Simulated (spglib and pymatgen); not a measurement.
Space group I-42m (No. 121); a = b = 5.5211 Å, c = 7.9523 Å, α = β = γ = 90.00°

```
atom  site  symmetry       x       y       z
----  ----  --------  ------  ------  ------
Ga      2a      -42m  0.0000  0.0000  0.0000
Ge      2b      -42m  0.0000  0.0000  0.5000
Pt      8i       ..m  0.3021  0.3021  0.2455
Pt      4c      222.  0.0000  0.5000  0.0000
```

Q: List all atoms of the conventional cell.

A: 16 atoms, in fractional coordinates:

```
atom       x       y       z
----  ------  ------  ------
Ga    0.0000  0.0000  0.0000
Ga    0.5000  0.5000  0.5000
Ge    0.0000  0.0000  0.5000
Ge    0.5000  0.5000  0.0000
Pt    0.1979  0.1979  0.7455
Pt    0.1979  0.8021  0.2545
Pt    0.3021  0.3021  0.2455
Pt    0.3021  0.6979  0.7545
Pt    0.6979  0.3021  0.7545
Pt    0.6979  0.6979  0.2455
Pt    0.8021  0.1979  0.2545
Pt    0.8021  0.8021  0.7455
Pt    0.0000  0.5000  0.0000
Pt    0.0000  0.5000  0.5000
Pt    0.5000  0.0000  0.0000
Pt    0.5000  0.0000  0.5000
```

Structure: Materials Project mp-1224823, relaxed with DFT. Worked out with spglib and pymatgen to 0.01 Å.
